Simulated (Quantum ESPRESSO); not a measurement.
K2NaGaCl6, space group Fm-3m (No. 225):

```
GaK2NaCl6
1.0
    0.00000     5.13118     5.13118
    5.13118     0.00000     5.13118
    5.13118     5.13118     0.00000
K Na Ga Cl
2 1 1 6
Direct
  0.75000   0.75000   0.75000
  0.25000   0.25000   0.25000
  0.50000   0.50000   0.50000
  0.00000   0.00000   0.00000
  0.76700   0.23300   0.23300
  0.23300   0.76700   0.76700
  0.23300   0.76700   0.23300
  0.76700   0.23300   0.76700
  0.23300   0.23300   0.76700
  0.76700   0.76700   0.23300
```
The cell comes from the Materials Project (a computed structure). It is K2NaGaCl6 in Fm-3m; whether this form has been observed was not checked. Stability against distortions was not tested.

| site | Wyckoff letter | site symmetry |
|---|---|---|
| K | c | -43m |
| Na | b | m-3m |
| Ga | a | m-3m |
| Cl | e | 4mm |

Cores are frozen. Against all-electron runs on small test molecules, this scheme's |Vzz| missed by −3 to −9 % on Cl.

### Question
Where does symmetry force the field gradient to vanish or to be axial, and what does the PAW reconstruction of the field gradient on a scalar-relativistic PBE ground state (a modified build of Quantum ESPRESSO, JTH datasets) give?

### Answer
| site | by symmetry | Vzz (a.u.) | η_Q |
|---|---|---|---|
| K | vanishes (cubic site) | 0 | – |
| Na | vanishes (cubic site) | 0 | – |
| Ga | vanishes (cubic site) | 0 | – |
| Cl | axial, η = 0 (an axis of order 3 or more) | 1.393 | 0.00 |
